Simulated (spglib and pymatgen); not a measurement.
# YbIr2: a form to analyse

A powder of YbIr$_{2}$ is cubic.

Simulated powder pattern, Co Kα, λ = 1.79026 Å (kinematic, ideal powder, no thermal factors, no anomalous dispersion; the 18 strongest lines at most, above 1 %, up to 2θ = 90°):

| 2θ (°) | I/Imax (%) |
|---|---|
| 23.74 | 8.8 |
| 39.26 | 24 |
| 46.40 | 100 |
| 48.59 | 43 |
| 56.73 | 6.2 |
| 62.36 | 2.0 |
| 71.16 | 9.1 |
| 76.22 | 33 |
| 84.42 | 31 |
| 89.28 | 1.8 |

### Question
Assign Miller indices and find the cell.

### Answer
With 1/d² = (h² + k² + l²)/a², the values of sin²θ stand in the ratios 3 : 8 : 11 : 12 : 16 : 19 : 24 : 27 : 32 : 35. Centring F, a = b = c = 7.5368 Å, α = β = γ = 90.00°. Lines: 23.74° (111), 39.26° (220), 46.40° (311), 48.59° (222), 56.73° (400), 62.36° (331), 71.16° (422), 76.22° (511)+(333), 84.42° (440), 89.28° (531). The structure behind the pattern has space group Fd-3m, origin choice 1 (No. 227); the lines alone need not fix it.

Structure: Materials Project mp-1584, relaxed with DFT. Worked out with spglib and pymatgen to 0.01 Å.
